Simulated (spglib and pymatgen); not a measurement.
Space group P4₂/mnm (No. 136); a = b = 4.7301 Å, c = 9.0947 Å, α = β = γ = 90.00°

```tsv
atom	site	symmetry	x	y	z
Ta	4e	2.mm	0.0000	0.0000	0.3312
Ni	2a	m.mm	0.0000	0.0000	0.0000
O	4f	m.2m	0.3089	0.3089	0.0000
O	8j	..m	0.2976	0.2976	0.3266
```

In the conventional cell, repeated periodically, the O atom at (0.2976, 0.2976, 0.3266) of the first cell is removed; no atom relaxes.

**Question.** What space group results, and how do the sites split?

**Answer.** Monoclinic, point group m (order 2, from 16), Pearson symbol mS34. Geometry alone; nothing is said of energy. Sites in one of the equivalent settings:

Space group Cm (No. 8); a = b = 6.689 Å, c = 9.095 Å, α = β = γ = 90.00°

```tsv
atom	site	symmetry	x	y	z
Ta	2a	m	0.0000	0.5000	0.1688
Ta	2a	m	0.0000	0.5000	0.8312
Ta	2a	m	0.0000	0.0000	0.6688
Ta	2a	m	0.0000	0.0000	0.3312
Ni	2a	m	0.0000	0.5000	0.5000
Ni	2a	m	0.0000	0.0000	0.0000
O	4b	1	0.5000	0.3089	0.5000
O	2a	m	0.6911	0.0000	0.0000
O	2a	m	0.3089	0.0000	0.0000
O	4b	1	0.0000	0.2024	0.1734
O	4b	1	0.0000	0.2024	0.8266
O	2a	m	0.2024	0.5000	0.6734
O	2a	m	0.2976	0.0000	0.6734
O	2a	m	0.2024	0.5000	0.3266
```

Coordinates from mp-32308 of the Materials Project (computed, not measured). Analysis: spglib and pymatgen, 0.01 Å.
